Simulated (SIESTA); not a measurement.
## SIESTA run on Mo2H2O7 (P1, 22 atoms in the cell): self-consistent single point

Level of theory: GGA PBEsol, numerical atomic orbitals DZP, PseudoDojo PBEsol standard norm-conserving potentials (rewritten from UPF to PSML) (SIESTA).

Input:

```
# files in the folder: H.psml Mo.psml O.psml (PseudoDojo PBEsol standard)
SystemName  Mo2H2O7
SystemLabel Mo2H2O7

NumberOfAtoms                22
NumberOfSpecies              3
%block ChemicalSpeciesLabel
  1 1 H
  2 42 Mo
  3 8 O
%endblock ChemicalSpeciesLabel
LatticeConstant              1.0 Bohr
%block LatticeVectors
    13.988622048    0.000000000    0.000000000
     0.000000000    7.196095980    0.000000000
    -4.447300359    0.000000000   17.330003657
%endblock LatticeVectors
AtomicCoordinatesFormat      Fractional
%block AtomicCoordinatesAndAtomicSpecies
     0.314167000    0.464081000    0.716476000  1
     0.696030000    0.943913000    0.282401000  1
     0.399419000    0.363160000    0.296847000  1
     0.600164000    0.858513000    0.703968000  1
     0.184346000    0.757639000    0.977213000  2
     0.815957000    0.245599000    0.022651000  2
     0.166815000    0.222056000    0.443852000  2
     0.833566000    0.713496000    0.562296000  2
     0.288461000    0.255316000    0.644436000  3
     0.710440000    0.774869000    0.351259000  3
     0.352957000    0.721145000    0.884757000  3
     0.643338000    0.217536000    0.118401000  3
     0.101713000    0.248558000    0.966505000  3
     0.897828000    0.751683000    0.035272000  3
     0.314119000    0.738763000    0.154542000  3
     0.683747000    0.242188000    0.846027000  3
     0.106127000    0.737274000    0.470679000  3
     0.892241000    0.246800000    0.531907000  3
     0.976546000    0.775719000    0.737100000  3
     0.022996000    0.262279000    0.260113000  3
     0.394919000    0.253549000    0.389012000  3
     0.604104000    0.759345000    0.604285000  3
%endblock AtomicCoordinatesAndAtomicSpecies

XC.functional                GGA
XC.authors                   PBEsol
PAO.BasisSize                DZP
PAO.EnergyShift              0.01 Ry
MeshCutoff                   350 Ry
%block kgrid.MonkhorstPack
    3   0   0  0.0
    0   5   0  0.0
    0   0   2  0.0
%endblock kgrid.MonkhorstPack
OccupationFunction           FD
ElectronicTemperature        50.0 meV

MaxSCFIterations             150
SCF.Mixer.Method             Pulay
SCF.Mixer.Weight             0.25
SCF.Mixer.History            6
SCF.DM.Tolerance             1.0E-05
Diag.ParallelOverK           true
WriteForces                  true
```

Output (repeated stretches shortened):

```
reinit: Reading from file input.fdf

reinit: System Name: Mo2H2O7
reinit: System Label: Mo2H2O7

coor:   Atomic-coordinates input format  =     Fractional

siesta: Atomic coordinates (Bohr) and species
siesta:      1.20838   3.33957  12.41653  1        1
siesta:      8.48058   6.79249   4.89401  1        2
siesta:      4.26715   2.61333   5.14436  1        3
siesta:      5.26471   6.17794  12.19977  1        4
siesta:     -1.76721   5.45204  16.93510  2        5
siesta:     11.31338   1.76735   0.39254  2        6
siesta:      0.35957   1.59794   7.69196  2        7
siesta:      9.15974   5.13439   9.74459  2        8
siesta:      1.16917   1.83728  11.16808  3        9
siesta:      8.37592   5.57603   6.08732  3       10
siesta:      1.00260   5.18943  15.33284  3       11
siesta:      8.47285   1.56541   2.05189  3       12
siesta:     -2.87551   1.78865  16.74954  3       13
siesta:     12.40251   5.40918   0.61126  3       14
siesta:      3.70680   5.31621   2.67821  3       15
siesta:      5.80214   1.74281  14.66165  3       16
siesta:     -0.60868   5.30549   8.15687  3       17
siesta:     10.11567   1.77600   9.21795  3       18
siesta:     10.38243   5.58215  12.77395  3       19
siesta:     -0.83512   1.88738   4.50776  3       20
siesta:      3.79432   1.82456   6.74158  3       21
siesta:      5.76315   5.46432  10.47226  3       22

siesta: System type = bulk

initatomlists: Number of atoms, orbitals, and projectors:     22   278   274

siesta: ******************** Simulation parameters ****************************
redata: Spin configuration                          = none
redata: Time-Reversal Symmetry                      = T
redata: Number of Atomic Species                    =        3
redata: Mesh Cutoff                                 =   350.0000 Ry
redata: Net charge of the system                    =     0.0000 |e|
redata: Min. number of SCF Iter                     =        0
   [... lines left out ...]
diag: Parallel distribution                         =     1 x     1
diag: Used triangular part                          = Lower
diag: Absolute tolerance                            =  0.100E-15
diag: Orthogonalization factor                      =  0.100E-05
diag: Memory factor                                 =  1.0000

superc: Internal auxiliary supercell:     3 x     5 x     3  =      45
superc: Number of atoms, orbitals, and projectors:    990  12510  12330

                        Single-point calculation

superc: Internal auxiliary supercell:     3 x     5 x     3  =      45
superc: Number of atoms, orbitals, and projectors:    990  12510  12330

outcell: Unit cell vectors (Ang):
        7.402460    0.000000    0.000000
        0.000000    3.808010    0.000000
       -2.353410    0.000000    9.170643

outcell: Cell vector modules (Ang)   :    7.402460    3.808010    9.467800
outcell: Cell angles (23,13,12) (deg):     90.0000    104.3929     90.0000
outcell: Cell volume (Ang**3)        :    258.5080
new_DM -- step:     1
Initializing Density Matrix...

Attempting to read DM from file... Failed...
DM filled with atomic data:

InitMesh: MESH = 90 x 48 x 108 = 466560
InitMesh: Mesh cutoff (required, used) =   350.000   383.310 Ry

stepf: Fermi-Dirac step function
        iscf     Eharris(eV)        E_KS(eV)     FreeEng(eV)     dDmax    Ef(eV) dHmax(eV)
   scf:    1   -13624.475029   -13865.446113   -13865.446113  0.884446 -2.566366 29.025510
   scf:    2   -13964.786311   -13974.343934   -13974.343935  0.570454 -4.892895 10.802114
   scf:    3   -13971.900959   -13979.976475   -13979.976475  0.317525 -5.295698  5.764407
   scf:    4   -13982.082360   -13982.337382   -13982.337382  0.141658 -5.301790  1.757609
   scf:    5   -13982.505271   -13982.563543   -13982.563543  0.059680 -5.440919  1.141552
   scf:    6   -13982.655759   -13982.665743   -13982.665743  0.036506 -5.477266  0.766238
   scf:    7   -13982.711310   -13982.703129   -13982.703130  0.018502 -5.501628  0.220798
   scf:    8   -13982.709557   -13982.707706   -13982.707706  0.007359 -5.520504  0.071134
   scf:    9   -13982.709468   -13982.708804   -13982.708805  0.003234 -5.524209  0.036799
   scf:   10   -13982.709318   -13982.709154   -13982.709154  0.002016 -5.526211  0.031342
   scf:   11   -13982.709343   -13982.709279   -13982.709280  0.000745 -5.526497  0.015432
   scf:   12   -13982.709373   -13982.709336   -13982.709336  0.000976 -5.526383  0.011605
   scf:   13   -13982.709352   -13982.709347   -13982.709348  0.000537 -5.525144  0.005252
   scf:   14   -13982.709344   -13982.709348   -13982.709348  0.000263 -5.524662  0.005936
   scf:   15   -13982.709352   -13982.709351   -13982.709351  0.000199 -5.524748  0.001397
   scf:   16   -13982.709351   -13982.709351   -13982.709351  0.000049 -5.524535  0.000629
   scf:   17   -13982.709351   -13982.709351   -13982.709351  0.000023 -5.524510  0.000248
   scf:   18   -13982.709351   -13982.709351   -13982.709351  0.000014 -5.524408  0.000240
   scf:   19   -13982.709351   -13982.709351   -13982.709351  0.000004 -5.524418  0.000090
SCF Convergence by DM+H criterion
max |DM_out - DM_in|         :     0.0000035487
max |H_out - H_in|      (eV) :     0.0000901265
SCF cycle converged after 19 iterations

Using DM_out to compute the final energy and forces

siesta: E_KS(eV) =           -13982.7094

siesta: E_KS - E_eggbox =    -13982.7094

siesta: Atomic forces (eV/Ang):
     1   -0.077960   -0.960026   -0.604024
     2    0.373685    3.923508   -3.578622
     3    0.174712    0.510655   -1.256007
   [... 19 lines left out ...]
   Tot   -0.016050    0.000996    0.012780
   Max    5.372912
   Res    1.277440    sqrt( Sum f_i^2 / 3N )
   Max    5.372912    constrained

Stress tensor Voigt[x,y,z,yz,xz,xy] (kbar):       59.48       59.83       36.98       18.75        0.62       -2.00
(Free)E + p*V (eV/cell)   -13991.1149
Target enthalpy (eV/cell)   -13982.7094

siesta: Program's energy decomposition (eV):
siesta: Ebs     =     -3014.419600
siesta: Eions   =     22833.930776
siesta: Ena     =      4825.650180
siesta: Ekin    =      6603.224216
siesta: Enl     =       -57.692636
siesta: Eso     =         0.000000
siesta: Edftu   =         0.000000
siesta: DEna    =       156.066213
siesta: DUscf   =        15.566513
siesta: DUext   =         0.000000
siesta: Ex      =     -2488.249336
siesta: Ec      =      -203.343725
siesta: Exc     =     -2691.593061
siesta: Eharris =    -13982.709351
siesta: Etot    =    -13982.709351
siesta: FreeEng =    -13982.709351

siesta: Atomic forces (eV/Ang):
siesta:      1   -0.077960   -0.960026   -0.604024
siesta:      2    0.373685    3.923508   -3.578622
siesta:      3    0.174712    0.510655   -1.256007
siesta:      4    0.248891   -0.120849   -0.504887
siesta:      5   -1.310830   -0.144438    0.687557
siesta:      6   -0.598796    0.107923    1.268213
siesta:      7    0.077081   -0.871056   -1.852813
siesta:      8   -0.002088   -0.242965   -2.577706
siesta:      9    0.043616    1.161647    0.928191
siesta:     10    0.085049   -4.197387    5.372912
siesta:     11    1.022821   -0.081088   -1.005493
siesta:     12    0.928006    0.194842   -0.418624
siesta:     13   -0.332451    0.224801    0.002196
siesta:     14    0.414894   -0.317547   -0.232804
siesta:     15   -0.044505   -0.038857    0.210228
siesta:     16   -0.015005   -0.089804   -0.652896
siesta:     17    0.017870    0.873560    0.224913
siesta:     18    0.058571    0.274049   -0.071735
siesta:     19    0.105582    0.041857    0.689892
siesta:     20    0.317745    0.013604    0.831598
siesta:     21   -1.394998   -0.462477    1.672218
siesta:     22   -0.107941    0.201045    0.880472
siesta: ----------------------------------------
siesta:    Tot   -0.016050    0.000996    0.012780

siesta: Stress tensor (static) (eV/Ang**3):
siesta:     0.037126   -0.001250    0.000385
siesta:    -0.001250    0.037341    0.011701
siesta:     0.000386    0.011701    0.023080

siesta: Cell volume =        258.507970 Ang**3

siesta: Pressure (static):
siesta:                Solid            Molecule  Units
siesta:          -0.00035414         -0.00036942  Ry/Bohr**3
siesta:          -0.03251571         -0.03391840  eV/Ang**3
siesta:         -52.09591398        -54.34326784  kBar
```

The run converged in 19 iterations.

The starting cell comes from a database of computed structures (which also holds hypothetical and non-ambient phases and stackings), without a prior relaxation at this level. Its atoms were displaced at random from the sites of space group no. 4. Values carry the incompleteness of an atom-centred basis. With a pressure of about -5 GPa the cell is away from its equilibrium volume at this level. Forces in this geometry exceed 1 eV/Å.

Cost on one core of a shared machine: roughly 3 min.
